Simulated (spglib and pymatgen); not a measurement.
# PrAgGe in P6₃mc

Space group P6₃mc (No. 186); a = b = 4.5346 Å, c = 7.8145 Å, α = β = 90.00°, γ = 120.00°

```csv
atom,site,symmetry,x,y,z
Pr,2a,3m.,0.0000,0.0000,0.0136
Ag,2b,3m.,0.6667,0.3333,0.2803
Ge,2b,3m.,0.3333,0.6667,0.2289
```

Task: List all atoms of the conventional cell.

Result: 6 atoms, in fractional coordinates:

```
atom       x       y       z
----  ------  ------  ------
Pr    0.0000  0.0000  0.0136
Pr    0.0000  0.0000  0.5136
Ag    0.3333  0.6667  0.7803
Ag    0.6667  0.3333  0.2803
Ge    0.3333  0.6667  0.2289
Ge    0.6667  0.3333  0.7289
```

Coordinates from mp-1206286 of the Materials Project (computed, not measured). Analysis: spglib and pymatgen, 0.01 Å.
